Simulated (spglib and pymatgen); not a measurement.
Space group R-3m, hexagonal axes (No. 166); a = b = 3.743 Å, c = 22.246 Å, α = β = 90.00°, γ = 120.00°

```csv
atom,site,symmetry,x,y,z
K,3b,-3m,0.0000,0.0000,0.5000
Zr,3a,-3m,0.0000,0.0000,0.0000
S,6c,3m,0.0000,0.0000,0.2661
```

Problem. List all atoms of the conventional cell.

Solution. 12 atoms, in fractional coordinates:

```csv
atom,x,y,z
K,0.0000,0.0000,0.5000
K,0.3333,0.6667,0.1667
K,0.6667,0.3333,0.8333
Zr,0.0000,0.0000,0.0000
Zr,0.3333,0.6667,0.6667
Zr,0.6667,0.3333,0.3333
S,0.0000,0.0000,0.2661
S,0.0000,0.0000,0.7339
S,0.3333,0.6667,0.4006
S,0.3333,0.6667,0.9328
S,0.6667,0.3333,0.0672
S,0.6667,0.3333,0.5994
```

The structure is the DFT-relaxed one (GGA, GGA+U or r2SCAN) of Materials Project entry mp-1002123. By spglib and pymatgen, symprec 0.01 Å.
